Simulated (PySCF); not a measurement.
Gas-phase reaction: 2 c-Si3H6 + 3 H2SiO = 6 SiH3 + 3 SiO

Energies from PySCF, thermal terms from the rigid-rotor harmonic-oscillator model, ideal gas at 1 bar. † marks an energy on the PBE0/def2-TZVP geometry and frequencies. Open shells (unrestricted): SiH3 (multiplicity 2); the rest are closed-shell singlets. B3LYP is the form with VWN-RPA correlation. c-Si3H6, H2SiO: computed as isolated molecules; such fragments, hydroxides, amides, oligomers or adducts are transient or little studied in the gas.

B3LYP/def2-TZVP† gives ΔH°(298 K) = 585 kJ.

**Question.** What do HF/def2-TZVP†, BLYP/def2-TZVP†, M06-2X/def2-TZVP† give?

**Answer.** HF/def2-TZVP†: 336 kJ; BLYP/def2-TZVP†: 545 kJ; M06-2X/def2-TZVP†: 618 kJ. For scale, ΔH°(298 K) is 585 kJ at this level, 661 kJ at ωB97M-V/def2-TZVP†, and runs from 313 to 872 kJ over the 20 levels computed.
